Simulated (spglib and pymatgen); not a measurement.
Tl6SeI4: tetragonal, a = 9.4978 Å, b = 9.4978 Å, c = 9.9847 Å, α = 90.00°, β = 90.00°, γ = 90.00°.

Q: Compute d for (332) and (3 -2 3) and their interplanar angle.

A: d(332) = 2.043 Å, d(3 -2 3) = 2.066 Å, angle between normals 66.8°; both lie in the zone [13 -3 -15].

Q: Compute d for (031) and (122) and their interplanar angle.

A: d(031) = 3.018 Å, d(122) = 3.235 Å, angle between normals 32.3°; both lie in the zone [4 1 -3].

Q: Compute d for (3 0 -2) and (2 3 -2) and their interplanar angle.

A: d(3 0 -2) = 2.674 Å, d(2 3 -2) = 2.330 Å, angle between normals 48.4°; both lie in the zone [629].

Coordinates from mp-28517 of the Materials Project (computed, not measured). (spglib and pymatgen; tolerance 0.01 Å.)
